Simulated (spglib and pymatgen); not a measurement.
Space group Ima2 (No. 46); a = 23.169 Å, b = 5.509 Å, c = 5.410 Å, α = 90.00°, β = 90.00°, γ = 90.00°

| atom | site | symmetry | x | y | z |
|---|---|---|---|---|---|
| Sr | 8c | 1 | 0.6511 | 0.0163 | 0.4993 |
| Ho | 4a | ..2 | 0.0000 | 0.0000 | 0.5006 |
| Ga | 4b | m.. | 0.2500 | 0.4309 | 0.4628 |
| Cu | 8c | 1 | 0.0711 | 0.0007 | 0.0010 |
| O | 4b | m.. | 0.2500 | 0.3851 | 0.1100 |
| O | 8c | 1 | 0.0634 | 0.2502 | 0.2509 |
| O | 8c | 1 | 0.0607 | 0.7487 | 0.2499 |
| O | 8c | 1 | 0.6764 | 0.0439 | 0.0285 |

Primitive lattice vectors (Å):
```
-11.5843    2.7547    2.7050
 11.5843   -2.7547    2.7050
 11.5843    2.7547   -2.7050
```

Question: Compute the reciprocal basis b1, b2, b3 (a_i·b_j = 2π δ_ij).

Answer: rows in 1/Å:
```
0.0000  1.1405  1.1614
0.2712  0.0000  1.1614
0.2712  1.1405  0.0000
```

Zone volume 0.7184 Å⁻³.

Question: How many irreducible k-points remain of a Γ-centred 9×9×9 mesh, with time reversal?

Answer: 125 of 729.

The structure is the DFT-relaxed one (GGA, GGA+U or r2SCAN) of Materials Project entry mp-541325. Worked out with spglib and pymatgen to 0.01 Å.
